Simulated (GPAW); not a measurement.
# S/Ni(111): work function by functional and basis, part 2 of 2

How far do functional and basis move the work function of S/Ni(111)?

GPAW 26.7.0; GPAW, PAW setups; slab in vacuum, relaxation (the session's first sound run).

So far, upper work function (eV): step 2 (relaxation, PBE, GPAW) 4.10; step 3 (plane waves, PBE) 4.10; step 4 (OptPBE vdW: xc = "optPBE-vdW", GPAW, PAW setups, GPAW) 4.34; step 5 (self-consistent run: xc = "revPBE") 4.00.

### Step 6. Self-consistent run: xc = "RPBE"

The same geometry under RPBE, to see how far the functional moves the levels against the vacuum.

run.py reads:

```python
import json
import numpy as np
from ase import Atoms
from gpaw import GPAW, PW

slab = Atoms(
    ['Ni', 'Ni', 'Ni', 'Ni', 'S'],
    positions=[
        [0.00000, 0.00000, 9.00000],
        [1.24451, 0.71852, 11.03227],
        [2.48902, 1.43703, 13.06392],
        [0.00000, 0.00000, 15.15935],
        [2.48902, 1.43703, 16.97759]],
    cell=[[2.48902, 0.0, 0.0], [1.24451, 2.15555, 0.0], [0.0, 0.0, 26.02466]],
    pbc=[True, True, False],
    magmoms=[0.7, 0.7, 0.7, 0.7, 0.0])

slab.calc = GPAW(mode=PW(400), xc='RPBE', kpts={'size': (14, 14, 1), 'gamma': True},
                 occupations={'name': 'fermi-dirac', 'width': 0.1}, nbands='160%',
                 convergence={'density': 1e-05}, maxiter=200,
                 poissonsolver={'dipolelayer': 'xy'},
                 symmetry={'tolerance': 1e-3}, txt='slab.txt')
result = {}
energy = slab.get_potential_energy()
fermi = slab.calc.get_fermi_level()
v = slab.calc.get_electrostatic_potential().mean((0, 1)) - fermi
n = slab.calc.get_pseudo_density().mean((0, 1))
L = slab.cell[2, 2]
z = np.arange(len(v)) * L / len(v)
low, high = slab.positions[:, 2].min(), slab.positions[:, 2].max()
below, above = np.interp([low - 6.8, high + 6.8], z, v)
slopes = [np.interp(x, z, np.gradient(v, z)) for x in (low - 6.8, high + 6.8)]
eps = np.array([[slab.calc.get_eigenvalues(k, s) for k in range(len(slab.calc.get_ibz_k_points()))]
                for s in range(slab.calc.get_number_of_spins())]) - fermi
top, bottom = eps[eps < 0].max(), eps[eps > 0].min()
dipole = slab.get_dipole_moment()[2]
print(f'energy {energy:.4f} eV, Fermi level {fermi:.4f} eV, dipole {dipole:.5f} e A')
print(f'potential 6.8 A off the faces, from the Fermi level: lower {below:.4f} eV, upper {above:.4f} eV')
print(f'slope of the potential there: lower {slopes[0]:.5f}, upper {slopes[1]:.5f} eV/A')
print(f'nearest levels on the mesh: {top:.4f} and {bottom:.4f} eV')
print('magnetic moment', round(slab.get_magnetic_moment(), 3))
result.update(energy=energy, fermi=fermi, dipole=dipole, below=below, above=above, slopes=slopes, edges=[top, bottom],
              z=z.tolist(), v=v.tolist(), n=n.tolist(), positions=slab.positions.tolist(),
              forces=slab.get_forces(apply_constraint=False).tolist(), moments=slab.get_magnetic_moments().tolist())
json.dump(result, open('result.json', 'w'))
```

The run is started by

```console
> OMP_NUM_THREADS=1 OPENBLAS_NUM_THREADS=1 python run.py
```

The program printed:

```text
energy -29.1235 eV, Fermi level 1.2146 eV, dipole 0.02808 e A
potential 6.8 A off the faces, from the Fermi level: lower 4.9339 eV, upper 3.9978 eV
slope of the potential there: lower -0.00003, upper 0.00007 eV/A
nearest levels on the mesh: -0.0083 and 0.0018 eV
magnetic moment 2.193
```

It took 12 min on 1 thread of Arm Neoverse N1, shared host; peak memory 0.3 GiB.

Numbers from this step:

| Property | Result |
| --- | --- |
| dipole along the normal | 0.02808 e·Å |
| levels nearest the Fermi level on the mesh | -0.008273, 0.001780 eV from the Fermi level |
| upper work function | 3.998 eV |
| lower work function | 4.934 eV |
| site moments | 0.7481, 0.7426, 0.6559, 0.1567, 0.01178 μB |
| sum of the site moments | 2.315 μB |

Table of electrostatic potential energy of an electron (without an applied field's), less the Fermi level, planar mean by z:

z (Å), electrostatic potential energy of an electron (without an applied field's), less the Fermi level, planar mean (eV) and a bar from the least value:
```
      0.0        4.5 ##############################
      0.5        4.9 ##############################
      1.0        4.9 ##############################
      1.5        4.9 ##############################
      2.0        4.9 ##############################
      2.5        4.9 ##############################
      3.0        4.9 ##############################
      3.5        4.9 ##############################
      4.0        4.9 ##############################
      4.5        4.9 ##############################
      5.0        4.9 ##############################
      5.5        4.9 ##############################
      6.0        4.9 ##############################
      6.5        4.9 ##############################
      7.0        4.7 ##############################
      7.5        4.0 #############################
      8.0        1.4 ###########################
      8.5       -7.6 ####################
      9.0      -18.8 ############
      9.5       -7.7 ####################
     10.0       -0.5 ##########################
     10.5       -7.0 #####################
     11.0      -18.9 ############
     11.5       -8.8 ###################
     12.0       -0.6 ##########################
     12.5       -6.1 ######################
     13.0      -18.7 ############
     13.5       -9.6 ###################
     14.0       -0.4 ##########################
     14.5       -4.0 #######################
     15.0      -17.5 #############
     15.5      -13.4 ################
     16.0       -4.2 #######################
     16.5      -13.8 ################
     17.0      -34.3 
     17.5      -10.6 ##################
     18.0        1.0 ###########################
     18.5        3.4 #############################
     19.0        3.9 #############################
     19.5        4.0 #############################
     20.0        4.0 #############################
     20.5        4.0 #############################
     21.0        4.0 #############################
     21.5        4.0 #############################
     22.0        4.0 #############################
     22.5        4.0 #############################
     23.0        4.0 #############################
     23.5        4.0 #############################
     24.0        4.0 #############################
     24.5        4.0 #############################
     25.0        4.0 #############################
     25.5        4.0 #############################
```

The upper face's work function is 3.998 eV, against 4.101 eV in the first plane-wave PBE run at this geometry.

### Step 7. Self-consistent run: xc = "LDA"

The same geometry under LDA, to see how far the functional moves the levels against the vacuum.

run.py, as its differences from that of step 6:

```diff
@@ -17,3 +17,3 @@
 
-slab.calc = GPAW(mode=PW(400), xc='RPBE', kpts={'size': (14, 14, 1), 'gamma': True},
+slab.calc = GPAW(mode=PW(400), xc='LDA', kpts={'size': (14, 14, 1), 'gamma': True},
                  occupations={'name': 'fermi-dirac', 'width': 0.1}, nbands='160%',
```

The program printed:

```text
energy -36.6660 eV, Fermi level 0.7085 eV, dipole 0.03362 e A
potential 6.8 A off the faces, from the Fermi level: lower 5.4956 eV, upper 4.3726 eV
slope of the potential there: lower -0.00002, upper 0.00009 eV/A
nearest levels on the mesh: -0.0022 and 0.0009 eV
magnetic moment 2.007
```

Run time: 12 min. Hardware: 1 thread; peak memory 0.29 GiB.

This step gave:

```yaml
dipole_along_the_normal: 0.03362 e·Å
levels_nearest_the_fermi_level_on_the_mesh: -0.002210, 9.50e-4 eV from the Fermi level
upper_work_function: 4.373 eV
lower_work_function: 5.496 eV
site_moments: 0.6919, 0.6872, 0.5807, 0.1144, 0.01007 μB
sum_of_the_site_moments: 2.084 μB
```

The upper face's work function is 4.373 eV, against 4.101 eV in the first plane-wave PBE run at this geometry.

### Step 8. Self-consistent run: xc = "vdW-DF2"

The same geometry under vdW-DF2, to see how far the functional moves the levels against the vacuum (the van der Waals functionals take revPBE setups).

run.py, as its differences from that of step 7:

```diff
@@ -17,3 +17,3 @@
 
-slab.calc = GPAW(mode=PW(400), xc='LDA', kpts={'size': (14, 14, 1), 'gamma': True},
+slab.calc = GPAW(mode=PW(400), xc='vdW-DF2', kpts={'size': (14, 14, 1), 'gamma': True},
                  occupations={'name': 'fermi-dirac', 'width': 0.1}, nbands='160%',
```

The program printed:

```text
energy -272.5907 eV, Fermi level 0.9022 eV, dipole 0.02850 e A
potential 6.8 A off the faces, from the Fermi level: lower 5.3942 eV, upper 4.4442 eV
slope of the potential there: lower -0.00005, upper 0.00010 eV/A
nearest levels on the mesh: -0.0006 and 0.0110 eV
magnetic moment 1.933
```

The job ended after 16 min (1 thread; peak memory 0.4 GiB).

Numbers from this step:

```yaml
dipole_along_the_normal: 0.02850 e·Å
levels_nearest_the_fermi_level_on_the_mesh: -6.38e-4, 0.01097 eV from the Fermi level
upper_work_function: 4.444 eV
lower_work_function: 5.394 eV
site_moments: 0.6768, 0.6647, 0.5677, 0.1123, 0.01157 μB
sum_of_the_site_moments: 2.033 μB
```

The upper face's work function is 4.444 eV, against 4.101 eV in the first plane-wave PBE run at this geometry.

### Step 9. Real-space grid: mode = "fd"

A real-space grid is a second complete basis, so it checks the plane-wave result.

run.py, as its differences from that of step 8:

```diff
@@ -3,3 +3,3 @@
 from ase import Atoms
-from gpaw import GPAW, PW
+from gpaw import GPAW
 
@@ -17,3 +17,3 @@
 
-slab.calc = GPAW(mode=PW(400), xc='vdW-DF2', kpts={'size': (14, 14, 1), 'gamma': True},
+slab.calc = GPAW(mode='fd', h=0.18, xc='PBE', kpts={'size': (14, 14, 1), 'gamma': True},
                  occupations={'name': 'fermi-dirac', 'width': 0.1}, nbands='160%',
```

The program printed:

```text
energy -31.7608 eV, Fermi level -4.6038 eV, dipole 0.03019 e A
potential 6.8 A off the faces, from the Fermi level: lower 5.1077 eV, upper 4.0999 eV
slope of the potential there: lower -0.00000, upper 0.00000 eV/A
nearest levels on the mesh: -0.0057 and 0.0090 eV
magnetic moment 2.149
```

It took 63 min on 1 thread; peak memory 1.3 GiB.

This step gave:

* dipole along the normal: 0.03019 e·Å
* levels nearest the Fermi level on the mesh: -0.005746, 0.008982 eV from the Fermi level
* upper work function: 4.100 eV
* lower work function: 5.108 eV
* site moments: 0.7361, 0.7309, 0.6398, 0.1440, 0.01121 μB
* sum of the site moments: 2.262 μB

The upper face's work function is 4.100 eV, against 4.101 eV in the first plane-wave PBE run at this geometry.

### Step 10. Atomic orbitals: mode = "lcao"

Atom-centred orbitals end a few angstrom from the surface, which tests how much the density's tail matters.

run.py, as its differences from that of step 9:

```diff
@@ -17,4 +17,4 @@
 
-slab.calc = GPAW(mode='fd', h=0.18, xc='PBE', kpts={'size': (14, 14, 1), 'gamma': True},
-                 occupations={'name': 'fermi-dirac', 'width': 0.1}, nbands='160%',
+slab.calc = GPAW(mode='lcao', basis='dzp', h=0.18, xc='PBE', kpts={'size': (14, 14, 1), 'gamma': True},
+                 occupations={'name': 'fermi-dirac', 'width': 0.1}, nbands='120%',
                  convergence={'density': 1e-05}, maxiter=200,
```

The program printed:

```text
energy -29.5334 eV, Fermi level -4.5791 eV, dipole 0.03013 e A
potential 6.8 A off the faces, from the Fermi level: lower 5.0820 eV, upper 4.0762 eV
slope of the potential there: lower -0.00000, upper -0.00000 eV/A
nearest levels on the mesh: -0.0069 and 0.0011 eV
magnetic moment 2.138
```

Elapsed: 2.1 h, on 1 thread; peak memory 0.33 GiB.

This step gave:

- dipole along the normal: 0.03013 e·Å
- levels nearest the Fermi level on the mesh: -0.006876, 0.001124 eV from the Fermi level
- upper work function: 4.076 eV
- lower work function: 5.082 eV
- site moments: 0.7286, 0.7187, 0.6343, 0.1487, 0.01049 μB
- sum of the site moments: 2.241 μB

Table of electrostatic potential energy of an electron (without an applied field's), less the Fermi level, planar mean by z:

z (Å), electrostatic potential energy of an electron (without an applied field's), less the Fermi level, planar mean (eV) and a bar from the least value:
```
      0.0        4.6 ##############################
      0.5        5.1 ##############################
      1.0        5.1 ##############################
      1.5        5.1 ##############################
      2.0        5.1 ##############################
      2.5        5.1 ##############################
      3.0        5.1 ##############################
      3.5        5.1 ##############################
      4.0        5.1 ##############################
      4.5        5.1 ##############################
      5.0        5.1 ##############################
      5.5        5.1 ##############################
      6.0        5.1 ##############################
      6.5        5.0 ##############################
      7.0        4.8 ##############################
      7.5        4.1 #############################
      8.0        1.6 ###########################
      8.5       -7.4 #####################
      9.0      -18.7 ############
      9.5       -7.6 ####################
     10.0       -0.4 ##########################
     10.5       -6.9 #####################
     11.0      -18.8 ############
     11.5       -8.6 ####################
     12.0       -0.5 ##########################
     12.5       -6.0 ######################
     13.0      -18.5 ############
     13.5       -9.4 ###################
     14.0       -0.2 ##########################
     14.5       -3.8 #######################
     15.0      -17.4 #############
     15.5      -13.4 ################
     16.0       -4.2 #######################
     16.5      -13.9 ################
     17.0      -34.7 
     17.5      -10.7 ##################
     18.0        1.1 ###########################
     18.5        3.6 #############################
     19.0        4.0 #############################
     19.5        4.1 #############################
     20.0        4.1 #############################
     20.5        4.1 #############################
     21.0        4.1 #############################
     21.5        4.1 #############################
     22.0        4.1 #############################
     22.5        4.1 #############################
     23.0        4.1 #############################
     23.5        4.1 #############################
     24.0        4.1 #############################
     24.5        4.1 #############################
     25.0        4.1 #############################
     25.5        4.1 #############################
```

The upper face's work function is 4.076 eV, against 4.101 eV in the first plane-wave PBE run at this geometry.

### Step 11. The ladder

Times are for 1 thread of Arm Neoverse N1, shared host. Results by setting:

```
no.         run  upper work function (eV)  lower work function (eV)    time  memory (GiB)
  1          pw                     4.101                     5.109  14 min           0.3
  2  optPBE vdW                     4.339                     5.253  15 min           0.4
  3      revPBE                     3.999                     4.959  12 min           0.3
  4        RPBE                     3.998                     4.934  12 min           0.3
  5         LDA                     4.373                     5.496  12 min          0.29
  6     vdW DF2                     4.444                     5.394  16 min           0.4
  7          fd                     4.100                     5.108  63 min           1.3
  8        lcao                     4.076                     5.082   2.1 h          0.33
```

### Step 12. Side by side

Results and costs are gathered.

This step: comparison of work functions, dipole and cost (GPAW 26.7.0).

Ladder, by row:

```
      step  code  work function, upper (eV)  work function, lower (eV)  dipole (e Å)  wall time (s)  peak memory (GiB)  threads
        pw  GPAW                      4.101                      5.109       0.03021            815                0.3        1
optPBE-vdW  GPAW                      4.339                      5.253       0.02743          878.5                0.4        1
    revPBE  GPAW                      3.999                      4.959       0.02877          691.5                0.3        1
      RPBE  GPAW                      3.998                      4.934       0.02808          739.4                0.3        1
       LDA  GPAW                      4.373                      5.496       0.03362          712.8               0.29        1
   vdW-DF2  GPAW                      4.444                      5.394        0.0285            988                0.4        1
        fd  GPAW                        4.1                      5.108       0.03019           3771               1.26        1
      lcao  GPAW                      4.076                      5.082       0.03013           7404               0.33        1
```

### Step 13. A changed run

One more run, with changed settings.

This step: GPAW, PAW setups; slab in vacuum (GPAW 26.7.0).

run.py, as its differences from that of step 10:

```diff
@@ -3,3 +3,4 @@
 from ase import Atoms
-from gpaw import GPAW
+from gpaw import GPAW, PW
+from gpaw.external import ConstantElectricField
 
@@ -17,6 +18,7 @@
 
-slab.calc = GPAW(mode='lcao', basis='dzp', h=0.18, xc='PBE', kpts={'size': (14, 14, 1), 'gamma': True},
-                 occupations={'name': 'fermi-dirac', 'width': 0.1}, nbands='120%',
-                 convergence={'density': 1e-05}, maxiter=200,
+slab.calc = GPAW(mode=PW(400), xc='PBE', kpts={'size': (14, 14, 1), 'gamma': True},
+                 occupations={'name': 'fermi-dirac', 'width': 0.1}, nbands='160%',
+                 convergence={'density': 1e-05}, maxiter=75,
                  poissonsolver={'dipolelayer': 'xy'},
+                 external=ConstantElectricField(1.5, [0, 0, 1]),
                  symmetry={'tolerance': 1e-3}, txt='slab.txt')
```

The program printed:

```text
gpaw.KohnShamConvergenceError: Did not converge!  See text output for help.
```

It took 81 min on 1 thread; peak memory 0.73 GiB.

No converged result was reached; the numbers in the log don't describe the system.

The fault put into the input: a field far too strong, under a cap of 75 iterations, which ended the run (field = 1.5).

### Step 14. Summary of results

| Property | Result |
| --- | --- |
| work function, upper and lower face | 4.101 and 5.109 eV |
| dipole along the normal | 0.0302 e Å |

What this shows: With plane waves and PBE the work function is 4.10 eV on the upper face and 5.11 eV on the lower. The two faces differ by 1.0 eV, the step that the slab's dipole makes (e p/(ε0 A) gives 1.0 eV), so the dipole layer is needed. Over the sound runs of the table the upper face's work function spans 3.998 (RPBE) to 4.444 eV (vdW-DF2). The cell of 5.37 Å² holds one S, started on one chosen site; other sites and coverages weren't tried. One magnetic start was tried; another order may lie lower. The in-plane lattice was kept as typed, which isn't the functional's own and leaves some strain; spin-orbit coupling and temperature are left out.

[Logs are printed without paths, hosts, clocks, repeated set-up lines and the standing remarks that a program may print on its own settings, such as how far it seeks lower states.]

[Hosts, paths, dates, database ids (printed as entryN), source tags and the programs' standing remarks are cut or masked in the printed files.]
